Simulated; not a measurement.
## (BeO)2(BN)2 [0001] superlattice, started as wurtzite: phonons and vibrational spectra

Aim: the phonons of (BeO)2(BN)2 [0001] superlattice, started as wurtzite at a cell relaxed beforehand at this level.

Program: an electronic-structure code. Level of theory: DFT LDA, scalar-relativistic, plane waves, PAW. Results are calculated unless marked as measured.

The structure was built from a prototype and need not be the compound's stable phase.

### Step 1. Starting point

Symmetry: P3m1, No. 156, trigonal system. The conventional cell has a = 2.634 Å, b = 2.634 Å, c = 9.021 Å, α = 90.00°, β = 90.00°, γ = 120.00°. B has 1 N at 1.48 Å and 3 O at 1.61 Å nearest. Nearest to B lie 4 N at 1.46 to 1.64 Å. Nearest to Be lie 3 N at 1.57 Å and 1 O at 1.82 Å. Be has 3 O at 1.53 Å nearest. Nearest to N lie 4 B at 1.48 to 1.64 Å. Nearest to N lie 1 B at 1.46 Å and 3 Be at 1.57 Å. Farther neighbours and most contacts between anions are not listed.

Coordinates:

```cif
data_structure
_symmetry_space_group_name_H-M 'P3m1'
_symmetry_Int_Tables_number 156
_cell_length_a 2.6338
_cell_length_b 2.6338
_cell_length_c 9.0210
_cell_angle_alpha 90.000
_cell_angle_beta 90.000
_cell_angle_gamma 120.000
_cell_volume 54.20
loop_
_atom_site_label
_atom_site_type_symbol
_atom_site_symmetry_multiplicity
_atom_site_Wyckoff_symbol
_atom_site_fract_x
_atom_site_fract_y
_atom_site_fract_z
_atom_site_occupancy
B1 B 1 b 0.33333 0.66667 0.54024 1
B2 B 1 c 0.66667 0.33333 0.77179 1
Be1 Be 1 b 0.33333 0.66667 0.97702 1
Be2 Be 1 c 0.66667 0.33333 0.16249 1
N1 N 1 b 0.33333 0.66667 0.70389 1
N2 N 1 c 0.66667 0.33333 0.93360 1
O1 O 1 b 0.33333 0.66667 0.17872 1
O2 O 1 c 0.66667 0.33333 0.48225 1
```

### Step 2. Modes at Γ

The cell comes from relaxations at this level that are not shown. The zone centre is the only wavevector solved here; it holds the modes that light can see, as far as symmetry allows. The response to a homogeneous field gives the Born charges and the dielectric tensor, and its change with displacement the Raman tensors.

Input file input.yaml:

```yaml
crystal:
  lattice:
    - [2.633842609, 0.0, 0.0]
    - [-1.3169213045, 2.2809746089, 0.0]
    - [0.0, 0.0, 9.0210024668]
  atoms:
    - { symbol: B, position: [0.3333333333, 0.6666666667, 0.5402446726] }
    - { symbol: B, position: [0.6666666667, 0.3333333333, 0.7717850642] }
    - { symbol: Be, position: [0.3333333333, 0.6666666667, -0.0229798117] }
    - { symbol: Be, position: [0.6666666667, 0.3333333333, 0.1624873099] }
    - { symbol: "N", position: [0.3333333333, 0.6666666667, 0.7038912387] }
    - { symbol: "N", position: [0.6666666667, 0.3333333333, 0.9336030485] }
    - { symbol: O, position: [0.3333333333, 0.6666666667, 0.1787221539] }
    - { symbol: O, position: [0.6666666667, 0.3333333333, 0.482246324] }
kpoints:
  mp_grid: { grid: [12, 12, 4] }
hamiltonian:
  xc: lda
scf:
  occupations: { method: fixed }
output:
  eigenvalues: true
phonons:
  method: dfpt
  dielectric: true
  rigid_motions: translations
  raman: true
```

Run with:

```console
$ dft run input.yaml --threads 8 --pin off --max-ram 14336MiB --backend cpu --events-out ev --progress --plain --runs-dir out
```

Numbers of over 12 decimals in the logs are rounded to 6 here.

The log of the run:

```text
Engine: dft, x86_64-unknown-linux-gnu
Pseudopotentials: kind: paw
Pseudopotential: B, paw, valence charge 3, recommended cutoff 420 eV (normal), B.paw
Pseudopotential: Be, paw, valence charge 2, recommended cutoff 420 eV (normal), Be.paw
Pseudopotential: N, paw, valence charge 5, recommended cutoff 420 eV (normal), N.paw
Pseudopotential: O, paw, valence charge 6, recommended cutoff 420 eV (normal), O.paw
Functional definition: SPW92
  exchange = slater_x
  correlation = pw_c
Crystal: 8 atoms, lattice volume = 54.196 Å³
Basis set: ecut = 420 eV, 1069 PW (Γ), exchange–correlation on 36×36×128 points (8 copies of the dense FFT grid, shifted against one another)
Bands: 24, of which v1, the nominal top of the filled ones, is band 16 counted from 1 (15 counted from 0)
Symmetry: 6 space group operations
k-points: 164 of 576 (irreducible under 2 space group operations, time reversal used)
Non-local potential: B, projectors of the file, l = 0: 2, l = 1: 2, l = 2: 1
Non-local potential: Be, projectors of the file, l = 0: 2, l = 1: 2, l = 2: 1
Non-local potential: N, projectors of the file, l = 0: 2, l = 1: 2, l = 2: 1
Non-local potential: O, projectors of the file, l = 0: 2, l = 1: 2, l = 2: 1
PAW form: soft (Blöchl's): semilocal exchange-correlation on the pseudo side does not see the compensation charge
PAW frozen core: B, regenerated for the run's functional, and the local potential with it (the file was generated under x = pbe(κ = 0.804, μ = 0.219515), c = pbe(β = 0.066725))
PAW frozen core: Be, regenerated for the run's functional, and the local potential with it (the file was generated under x = pbe(κ = 0.804, μ = 0.219515), c = pbe(β = 0.066725))
PAW frozen core: N, regenerated for the run's functional, and the local potential with it (the file was generated under x = pbe(κ = 0.804, μ = 0.219515), c = pbe(β = 0.066725))
PAW frozen core: O, regenerated for the run's functional, and the local potential with it (the file was generated under x = pbe(κ = 0.804, μ = 0.219515), c = pbe(β = 0.066725))
PAW one-centre angular grid: B, 110 points (default); XC on 64 Gauss nodes
PAW one-centre angular grid: Be, 110 points (default); XC on 64 Gauss nodes
PAW one-centre angular grid: N, 110 points (default); XC on 64 Gauss nodes
PAW one-centre angular grid: O, 110 points (default); XC on 64 Gauss nodes
Initial density: superposition of atomic densities (neutral atoms: chi_scale 0, normalization atom), corrected by the library's trained network
Initial wavefunctions: pseudopotential atomic-orbital guess
Functional: x = slater, c = lda
SCF iter   1: F=—  HF=-2342.750784 eV  |F-HF|=—  |Δ(HF+E_count)|=         —  Δρ=1.42e-2  dr2=1.48e-1  ethr=1.77e-3  ⟨swp⟩=4.9  Hψ=17267  notcnv=0  defer=913
preconditioner: auto → none  [insulator: Δε(μ)=2.618 eV  Ē_g=16.733 eV  n_scr=6 (ndim 8)  ℏωp=28.5 eV  f_vac=0.015  ε∞_Penn≈3.9]
SCF iter   2: F=—  HF=-2342.727068 eV  |F-HF|=—  |Δ(HF+E_count)|=   2.37e-2  Δρ=1.13e-2  dr2=8.85e-2  ethr=4.64e-4  ⟨swp⟩=2.1  Hψ=7701  notcnv=0  defer=974
SCF iter   3: F=—  HF=-2342.705802 eV  |F-HF|=—  |Δ(HF+E_count)|=   2.13e-2  Δρ=2.55e-3  dr2=2.92e-3  ethr=2.77e-4  ⟨swp⟩=2.4  Hψ=6235  notcnv=0  defer=981
SCF iter   4: F=—  HF=-2342.704642 eV  |F-HF|=—  |Δ(HF+E_count)|=   1.16e-3  Δρ=1.12e-3  dr2=5.56e-4  ethr=9.11e-6  ⟨swp⟩=2.5  Hψ=6614  notcnv=0  defer=981
SCF iter   5: F=—  HF=-2342.704442 eV  |F-HF|=—  |Δ(HF+E_count)|=   1.99e-4  Δρ=2.56e-4  dr2=2.28e-5  ethr=1.74e-6  ⟨swp⟩=2.2  Hψ=5725  notcnv=0  defer=979
SCF iter   6: F=—  HF=-2342.704436 eV  |F-HF|=—  |Δ(HF+E_count)|=   6.66e-6  Δρ=1.12e-4  dr2=9.33e-6  ethr=7.13e-8  ⟨swp⟩=2.0  Hψ=5717  notcnv=0  defer=378
SCF iter   7: F=—  HF=-2342.704433 eV  |F-HF|=—  |Δ(HF+E_count)|=   2.71e-6  Δρ=2.48e-5  dr2=1.32e-7  ethr=2.91e-8  ⟨swp⟩=2.3  Hψ=5101  notcnv=0  defer=340
[...]
--- Phonons (Γ-DFPT): 16 representative perturbations + reference, on 164 of 576 k-points (Σ response iterations 48) ---
  k mesh reduced under 2 symmetry operations, with k and −k counted as one. Each operation leaves every solved perturbation unchanged. A smaller set is not considered because the run solves the response to a homogeneous field
  ASR residual: 2.833e-4 → 0.000e0 eV/Å²; symmetrization residual: 2.407e-6 eV/Å²
  ASR residual per site (eV/Å²): 3.00e-5 6.95e-5 1.91e-5 4.70e-5 2.83e-4 7.43e-5 7.36e-5 2.85e-6
  Γ frequencies (cm⁻¹): 0.00 0.00 0.00 179.51 179.51 202.51 309.28 309.28 400.55 400.55 478.29 536.82 536.82 552.64 724.72 724.72 764.50 897.43 1047.74 1047.74 1101.81 1101.81 1224.70 1287.91
  ε∞ (high-frequency dielectric tensor):
        3.783071    -0.000000    -0.000000
       -0.000000     3.783071     0.000000
       -0.000000     0.000000     3.575790
  ε⁰ (static dielectric tensor: ions relaxed, cell fixed):
        8.122363    -0.000000    -0.000000
       -0.000000     8.122363     0.000000
       -0.000000     0.000000     9.170361
  ε⁰ − ε∞ (ionic part):
        4.339292    -0.000000    -0.000000
       -0.000000     4.339292     0.000000
       -0.000000     0.000000     5.594571
  softest optical mode at Γ: 179.51 cm⁻¹; the repairs (sum rule, projections) moved no ω² at Γ by more than (2.69 cm⁻¹)²
  Born effective charges Z* (e; rows j = field, columns β = displacement):
    site 0:
         2.45370   -0.00000   -0.00000
        -0.00000    2.45370    0.00000
        -0.00000    0.00000    2.07134
    site 1:
         2.07916    0.00000   -0.00000
         0.00000    2.07916    0.00000
[...]
site 2:
[...]
site 3:
[...]
site 4:
[...]
site 5:
[...]
site 6:
[...]
0.00000   -1.77905   -0.00000
        -0.00000   -0.00000   -1.80297
    site 7:
        -2.01947   -0.00000    0.00000
        -0.00000   -2.01947   -0.00000
         0.00000   -0.00000   -1.29270
  Z* charge neutrality: 4.517e-3 e pre-enforcement
  solved inside a basis spanned on kpoints, on 12×12×4 k-points: ε∞ is read to err by 1.1e-2, Z* by 9.4e-3 e (field_mesh: kpoints solves on kpoints); Z* is corrected for what the basis lacks
  Raman tensors (in the event stream and the table raman_tensors.tsv): an entry may err by 1.3e-1 Å², one of the second-order susceptibility by 1.2e-1 pm/V (basis, points and sum rule); their sum over the sites missed zero by 2.955e-5 Å² ahead of its enforcement
  optical modes at Γ without the LO–TO term, one row a degenerate level:
      ω (cm⁻¹)  modes    IR ((D/Å)²/amu)  static Raman (Å⁴/amu)  depolarisation
        179.51      2             0.2154                 1.4435           0.750
        202.51      1             2.0168                26.1497           0.128
        309.28      2             0.3056                 0.1564           0.750
        400.55      2             2.4442                 1.5343           0.750
        478.29      1             0.4508                 2.8574           0.000
        536.82      2            16.0484                 4.0085           0.750
        552.64      1            21.4503                10.0916           0.029
        724.72      2            49.5782                22.6645           0.750
        764.50      1             2.3789                 0.4047           0.407
        897.43      1             5.0736                 1.5578           0.358
       1047.74      2            25.1383                 0.0080           0.750
       1101.81      2            27.2252                 1.2930           0.750
       1224.70      1             7.9428                20.9408           0.113
       1287.91      1             8.4740                 8.7854           0.329
  optical modes at Γ + LO–TO along q̂ = [1.0000, 0.0000, 0.0000]:
      ω (cm⁻¹)  modes    IR ((D/Å)²/amu)  static Raman (Å⁴/amu)  depolarisation
[...]
optical modes at Γ + LO–TO along q̂ = [0.0000, 1.0000, 0.0000]:
      ω (cm⁻¹)  modes    IR ((D/Å)²/amu)  static Raman (Å⁴/amu)  depolarisation
[...]
optical modes at Γ + LO–TO along q̂ = [0.0000, 0.0000, 1.0000]:
      ω (cm⁻¹)  modes    IR ((D/Å)²/amu)  static Raman (Å⁴/amu)  depolarisation
[...]
939.08      1             8.2788                 1.8991           0.000
       1047.74      2            25.1383                 0.0080           0.750
       1101.81      2            27.2252                 1.2930           0.750
       1246.95      1             2.4014                 9.1176           0.033
       1358.02      1            25.0682                30.2681           0.126
[key lines of the parts left out:]
SCF converged after 11 iterations
Free energy (F): -2342.704433 eV
Fermi energy:    9.621558 eV
```

The job ended after 98 s (8 threads of Intel Xeon 6975P-C (Granite Rapids), shared host; peak memory 2.5 GiB; 12 min of CPU time).

Reading the cycles: dr2 is the Hartree energy of the density residual (eV), the measure of convergence; HF is the Harris–Foulkes estimate of the energy, which meets the free energy F at convergence.

Numbers from this step:

```yaml
gap_on_the_k_mesh: 2.429 eV
volume_per_atom: 6.774 Å³
sum_rule_residual_before_enforcement: 2.83e-4 eV/Å²
miss_of_the_charge_sum_rule: 0.004517 e
estimated_error_of_the_dielectric_tensor: 0.01073
estimated_error_of_the_born_charges: 0.009424 e
point_group: 3m
highest_optical_mode_at_the_zone_centre_no_lo_to_term: 1288 cm⁻¹
lowest_optical_zone_centre_mode: 179.5 cm⁻¹
mean_high_frequency_dielectric_constant: 3.714
largest_born_charge_third_of_the_trace: 2.326 e
mean_static_dielectric_constant: 8.472
top_of_the_zone_centre_spectrum_with_the_field: 1358 cm⁻¹
```

Without the LO-TO term. Patterns of degenerate modes are one choice out of their space. The modes at Γ (shares of kinetic energy by element, %):

```tsv
mode	frequency (cm⁻¹)	symmetry	B %	Be %	N %	O %
1	0.0	acoustic	22	18	28	32
2	0.0	acoustic	22	18	28	32
3	0.0	acoustic	22	18	28	32
4	179.5	E	15	19	11	55
5	179.5	E	15	19	11	55
6	202.5	A1	6	52	8	34
7	309.3	E	10	25	31	34
8	309.3	E	10	25	31	34
9	400.6	E	15	11	50	25
10	400.6	E	15	11	50	25
11	478.3	A1	10	36	16	38
12	536.8	E	81	1	1	17
13	536.8	E	81	1	1	17
14	552.6	A1	6	33	1	60
15	724.7	E	58	1	41	1
16	724.7	E	58	1	41	1
17	764.5	A1	11	48	22	19
18	897.4	A1	27	10	49	14
19	1047.7	E	0	64	0	36
20	1047.7	E	0	64	0	36
21	1101.8	E	0	61	39	0
22	1101.8	E	0	61	39	0
23	1224.7	A1	50	2	45	3
24	1287.9	A1	68	1	31	1
```

Displacements in mode 4 (179.5 cm⁻¹), the largest set to 1:
```
B1  -0.86  0.11  0.00
B2  -0.23  0.03  0.00
Be3  0.47 -0.06  0.00
Be4  0.99 -0.13  0.00
N5  -0.53  0.07  0.00
N6   0.41 -0.05  0.00
O7   1.00 -0.13  0.00
O8  -0.99  0.13  0.00
```

Displacements in mode 16 (724.7 cm⁻¹), the largest set to 1:
```
B1   0.40 -0.01  0.00
B2   1.00 -0.02  0.00
Be3 -0.17  0.00  0.00
Be4  0.00  0.00  0.00
N5  -0.79  0.01  0.00
N6  -0.07  0.00  0.00
O7  -0.01  0.00  0.00
O8  -0.09  0.00  0.00
```

Optical modes at the zone centre, without and with the macroscopic field of the longitudinal modes; each column is sorted by frequency, so a row need not hold one and the same mode. Modes with and without the field, by row:

```tsv
rank among optical modes	no field (cm⁻¹)	q along (1, 0, 0) (cm⁻¹)	q along (0, 0, 1) (cm⁻¹)
1	179.5	179.5	179.5
2	179.5	180.9	179.5
3	202.5	202.5	226.1
4	309.3	309.3	309.3
5	309.3	310.3	309.3
6	400.6	400.6	400.6
7	400.6	406.5	400.6
8	478.3	478.3	479.5
9	536.8	536.8	536.8
10	536.8	552.6	536.8
11	552.6	567	682.3
12	724.7	724.7	724.7
13	724.7	764.5	724.7
14	764.5	842.8	788.7
15	897.4	897.4	939.1
16	1048	1048	1048
17	1048	1071	1048
18	1102	1102	1102
19	1102	1225	1102
20	1225	1252	1247
21	1288	1288	1358
```

Born charge (rows field, columns displacement) (e), principal values of the symmetric part by kind of site:

```tsv
atom	atoms with these values	low	middle	high	mean
B1	1	2.07	2.45	2.45	2.33
B2	1	1.63	2.08	2.08	1.93
Be3	1	1.30	1.50	1.50	1.43
Be4	1	1.83	1.83	1.91	1.85
N5	1	-2.15	-2.15	-1.66	-1.99
N6	1	-2.16	-1.91	-1.91	-1.99
O7	1	-1.80	-1.78	-1.78	-1.79
O8	1	-2.02	-2.02	-1.29	-1.78
```

In full for Be4:

```
1.83 0.00 0.00
0.00 1.83 0.00
0.00 0.00 1.91
```

High-frequency dielectric tensor:

```
3.78 0.00 0.00
0.00 3.78 0.00
0.00 0.00 3.58
```

Static dielectric tensor (ions relaxed, fixed cell):

```
8.12 0.00 0.00
0.00 8.12 0.00
0.00 0.00 9.17
```

Transverse modes. Lines of the infrared spectrum (strongest = 100):

```tsv
position (cm⁻¹)	label	relative intensity
180	E	0.4
202	A1	4.1
309	E	0.6
400	E	4.9
478	A1	0.9
537	E	32
553	A1	43
725	E	100
764	A1	4.8
897	A1	10
1048	E	51
1102	E	55
1225	A1	16
1288	A1	17
```

Activity x (w_L - w)^4 (n + 1)/w, 532 nm, 300 K; modes without the macroscopic field alone. Lines of the Raman spectrum (strongest = 100):

```tsv
position (cm⁻¹)	label	relative intensity
180	E	6.7
202	A1	100
309	E	0.3
400	E	2.1
478	A1	3.0
537	E	3.6
553	A1	8.8
725	E	14
764	A1	0.2
897	A1	0.7
1048	E	0.0
1102	E	0.5
1225	A1	6.6
1288	A1	2.6
```

Static second-order susceptibility (pm/V), twice the coefficient d of second-harmonic generation. Second order susceptibility, by row:

```tsv
field along	xx	yy	zz	yz	xz	xy
x	0	0	0	0	3.68	-1.89
y	-1.89	1.89	0	3.68	0	0
z	3.68	3.68	3.49	0	0	0
```

Before it was imposed, the acoustic sum rule was missed by 2.8e-4 eV/Å² and the charge sum rule by 0.0045 e. Small misses are needed for a sound result but don't prove that mesh and cutoff are converged. The lowest optical mode is real, 180 cm⁻¹.

### Step 3. Isotope substitution, element B, natural mass 10.81 amu

An isotope changes the mass and not the force constants, so no new electronic calculation is needed; the shifts show which modes move this element.

The same force constants with the mass of B changed from 10.810 to 10.013 u (phonopy, no LO-TO term). Both lists are sorted by frequency; levels can cross, so a row need not hold one and the same mode. Modes under 3 cm⁻¹ are left out. Isotope shifts, by row:

```tsv
q	rank	natural mass (cm⁻¹)	changed mass (cm⁻¹)
0 0 0	4	179.5	180.5
0 0 0	5	179.5	180.5
0 0 0	6	202.5	202.9
0 0 0	7	309.3	310.4
0 0 0	8	309.3	310.4
0 0 0	9	400.6	402.7
0 0 0	10	400.6	402.7
0 0 0	11	478.3	480.1
0 0 0	12	536.8	554
0 0 0	13	536.8	554
0 0 0	14	552.6	554
0 0 0	15	724.7	741.2
0 0 0	16	724.7	741.2
0 0 0	17	764.5	767.7
0 0 0	18	897.4	906.2
0 0 0	19	1048	1048
0 0 0	20	1048	1048
0 0 0	21	1102	1102
0 0 0	22	1102	1102
0 0 0	23	1225	1249
0 0 0	24	1288	1322
```

A mode of this element alone would shift by +3.90 %. The highest zone-centre frequency without the field goes from 1287.9 to 1322.5 cm⁻¹ (+2.7 %). The product of the frequency ratios over all optical modes at Γ is 1.228; the product rule, (m/m′)^(3k/2) (M′/M)^(3/2) with k = 2 such atoms and M the mass of the cell, gives 1.228.

### Step 4. Another isotope, element N, natural mass 14.007 amu

The same for N, from 14.01 to 15.00 u.

A mode of this element alone would shift by -3.37 %. The highest zone-centre frequency without the field goes from 1287.9 to 1275.1 cm⁻¹ (-1.0 %). The product of the frequency ratios over all optical modes at Γ is 0.839; the product rule, (m/m′)^(3k/2) (M′/M)^(3/2) with k = 2 such atoms and M the mass of the cell, gives 0.839.

### Step 5. Isotope substitution, element O, natural mass 15.999 amu

The same for O, from 16.00 to 18.00 u.

The same force constants with the mass of O changed from 15.999 to 17.999 u (phonopy, no LO-TO term). Both lists are sorted by frequency; levels can cross, so a row need not hold one and the same mode. Modes under 3 cm⁻¹ are left out. Isotope shifts, by row:

```tsv
q	rank	natural mass (cm⁻¹)	changed mass (cm⁻¹)
0 0 0	4	179.5	173.6
0 0 0	5	179.5	173.6
0 0 0	6	202.5	198.3
0 0 0	7	309.3	303.1
0 0 0	8	309.3	303.1
0 0 0	9	400.6	394.8
0 0 0	10	400.6	394.8
0 0 0	11	478.3	467.6
0 0 0	12	536.8	532
0 0 0	13	536.8	532
0 0 0	14	552.6	534.1
0 0 0	15	724.7	724.5
0 0 0	16	724.7	724.5
0 0 0	17	764.5	756.2
0 0 0	18	897.4	890.8
0 0 0	19	1048	1027
0 0 0	20	1048	1027
0 0 0	21	1102	1102
0 0 0	22	1102	1102
0 0 0	23	1225	1223
0 0 0	24	1288	1287
```

A mode of this element alone would shift by -5.72 %. The highest zone-centre frequency without the field goes from 1287.9 to 1287.2 cm⁻¹ (-0.1 %). The product of the frequency ratios over all optical modes at Γ is 0.745; the product rule, (m/m′)^(3k/2) (M′/M)^(3/2) with k = 2 such atoms and M the mass of the cell, gives 0.745.

### Step 6. Outcome

```json
{"space group (within 0.01 Å)": "P3m1", "volume per atom": "6.77 Å³", "gap on the k-mesh": "2.43 eV", "highest optical mode at the zone centre (no LO-TO term)": "1288 cm⁻¹", "top of the zone-centre spectrum with the field": "1358 cm⁻¹", "lowest optical zone-centre mode": "180 cm⁻¹", "mean high-frequency dielectric constant": "3.71", "mean static dielectric constant": "8.47", "largest Born charge (third of the trace)": "2.33 e", "imaginary modes at Γ (the only wavevector solved)": "none"}
```

**Reading.** The structure is stable against zone-centre distortions, since no mode there is imaginary; other wavevectors were not solved, so zone-boundary instabilities are untested. Without the field, the optical modes at Γ span 180 to 1288 cm⁻¹. No dispersion was computed. The highest mode in this list at Γ, 1287.9 cm⁻¹, has its largest share on B (68 % of the kinetic energy). With the macroscopic field of the longitudinal modes the top of the zone-centre spectrum lies at 1358 cm⁻¹, against 1288 cm⁻¹ without it. Lattice motion raises the mean dielectric constant from 3.714 to 8.472. The strongest infrared line is at 725 cm⁻¹. Averaged over orientations, the strongest Raman line at 532 nm and 300 K is at 202 cm⁻¹, among the modes without the field; their longitudinal partners can be Raman active too. The starting cell was built on a prototype and not taken from a measurement, so the phase need not exist. These are harmonic frequencies at zero temperature: anharmonic shifts, linewidths and thermal expansion are left out.

[Logs are printed without paths, hosts, clocks, repeated set-up lines and the standing remarks that a program may print on its own settings, such as how far it seeks lower states.]

[Hosts, paths, dates, database ids (printed as entryN), source tags and the programs' standing remarks are cut or masked in the printed files.]
